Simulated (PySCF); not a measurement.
Gas-phase reaction: 3 SiI₂ + 3 H₂ ⇌ 2 SiHI₃ + SiH₄

Computed with PySCF and rigid-rotor harmonic-oscillator thermochemistry at 1 bar. 'Table' is the NASA 1993 thermochemical table (part measured, part estimated). † marks an energy on the PBE0/def2-TZVP geometry and frequencies; other levels use their own. CCSD(T) freezes the core. All species are closed-shell singlets. B3LYP is the form with VWN-RPA correlation. I: scalar-relativistic def2 core potential, no spin-orbit coupling. CCSD(T) isn't extrapolated to the basis-set limit. The table's entry may be an old estimate for SiI₂, SiHI₃ (not checked at source).

```
level                ΔH°(298 K), kJ
-------------------  --------------
table                        -392.1
B3LYP/def2-TZVP†             -358.9
BLYP/def2-TZVP†                 [?]
CCSD(T)/def2-TZVPP†             [?]
M06-2X/def2-TZVP†               [?]
PBE/def2-SVP                 -366.9
```

### Question
Some entries are withheld; supply them.

### Answer

- BLYP/def2-TZVP†, ΔH°(298 K), kJ: -288.1
- CCSD(T)/def2-TZVPP†, ΔH°(298 K), kJ: -423.9
- M06-2X/def2-TZVP†, ΔH°(298 K), kJ: -382.1
